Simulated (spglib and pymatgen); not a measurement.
## Gd2Co2I in P6₃/mmc

```cif
data_Co4Gd4I2
_chemical_formula_sum 'Gd4 Co4 I2'
_space_group_name_H-M_alt 'P63/mmc'
_space_group_IT_number 194
_space_group_name_Hall '-P 6c 2c'
_cell_length_a 4.02104
_cell_length_b 4.02104
_cell_length_c 17.12762
_cell_angle_alpha 90.000
_cell_angle_beta 90.000
_cell_angle_gamma 120.000
loop_
_atom_site_label
_atom_site_type_symbol
_atom_site_symmetry_multiplicity
_atom_site_Wyckoff_symbol
_atom_site_fract_x
_atom_site_fract_y
_atom_site_fract_z
_atom_site_occupancy
Gd1 Gd 4 e 0.00000 0.00000 0.10506 1
Co1 Co 4 f 0.66667 0.33333 0.00251 1
I1 I 2 c 0.33333 0.66667 0.25000 1
```

Question: What layers does a cut along (110) meet, and what is the surface unit cell?

Answer: Surface mesh 6.965 Å × 17.128 Å, angle 90.0°, area 119.29 Å². The stacking repeats (up to a lateral shift) every 2.011 Å. Layers (atoms within 0.1 Å grouped), per mesh:

| layer | height (Å) | atoms | gap to next (Å) |
|---|---|---|---|
| 1 | 0.00 | Co4 I2 Gd4 | 2.01 |

Coordinates from mp-1206201 of the Materials Project (computed, not measured). Analysis: spglib and pymatgen, 0.01 Å.
